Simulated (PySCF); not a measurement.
C₂H₆Ge, SMILES [CH3][Ge][CH3] (connectivity only; charge and spin as stated), neutral, multiplicity 1.

Geometry optimised at PBE-D3(BJ)/def2-SVP.

These are HF/def2-TZVPD (PySCF) values and carry that method's errors.

The molecule is in vacuum.

Computed frontier levels, gap, dipole moment and polarisability:
```json
{
  "highest_occupied_level": "-8.35 eV",
  "lowest_empty_level": "0.88 eV",
  "orbital_gap": "9.24 eV",
  "dipole_moment": "0.182 e·Å",
  "quadrupole, principal values (traceless, Buckingham form, about the centre of nuclear charge)": "-4.93, -0.53, 5.46 D·Å",
  "mean_static_polarisability": "63.0 bohr³ (9.33 Å³)",
  "polarisability_principal_values": "53.1, 64.7, 71.1 bohr³"
}
```
